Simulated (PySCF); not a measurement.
Gas-phase reaction: 2 TiCl4 + 2 H2O2 = 2 TiCl3OH + O2 + 2 HCl

Method: PySCF energies plus ideal-gas RRHO corrections (1 bar). S°(298 K) at PBE0/def2-TZVP differs from the NASA 1993 table for H2O2 (-8 J/mol/K); whether the harmonic model or the table's entry is off was not settled. † marks an energy on the PBE0/def2-TZVP geometry and frequencies; other levels use their own. MP2 and CCSD(T) freeze the core. 6-31G* has spherical d functions here. Open shells (unrestricted): O2 (multiplicity 3); the rest are closed-shell singlets. B3LYP is the form with VWN-RPA correlation. No R ln 2 is added for the mirror-image form of H2O2. TiCl3OH: computed as isolated molecules; such fragments, hydroxides, amides, oligomers or adducts are transient or little studied in the gas. MP2 isn't extrapolated to the basis-set limit; its ΔH°(298 K) is -251.6 kJ in def2-SVP and -194.1 kJ in def2-TZVPP. CCSD(T) isn't extrapolated to the basis-set limit. The harmonic model lacks anharmonicity and excited electronic states, which grow with temperature; levels with a mode under 35 cm⁻¹ are left out. Internal rotation in H2O2 is treated as a harmonic vibration of one conformer, which makes the entropy rough. Soft modes under 120 cm⁻¹ make the harmonic entropy rough for TiCl4, TiCl3OH. Warning, large T1 diagnostic: TiCl4, TiCl3OH (CCSD(T)/def2-SVP†).

| level | ΔE electronic, kJ | ΔH°(298 K), kJ | ΔS°(298 K), J/K | ΔG°(1800 K), kJ |
|---|---|---|---|---|
| B3LYP/6-31G* | -211 | -240 | 183 | -594 |
| BLYP/def2-TZVP† | -180 | -210 | 190 | -579 |
| CCSD(T)/def2-SVP† | -215 | -245 | 190 | -613 |
| M06-2X/def2-TZVP† | -179 | -209 | 190 | -578 |
| MP2/def2-TZVPP† | -164 | -194 | 190 | -562 |
| PBE/def2-SVP | -186 | -212 | 176 | -552 |
| PBE/def2-TZVP† | -164 | -194 | 190 | -563 |
| PBE0/def2-QZVP† | -177 | -207 | 190 | -575 |
| PBE0/def2-SVP† | -199 | -229 | 190 | -598 |
| PBE0/def2-TZVP | -182 | -212 | 190 | -581 |
| ωB97M-V/def2-TZVP† | -178 | -208 | 190 | -577 |
ΔH° is lowest at CCSD(T)/def2-SVP† and highest at MP2/def2-TZVPP†. No reference value is set beside these.
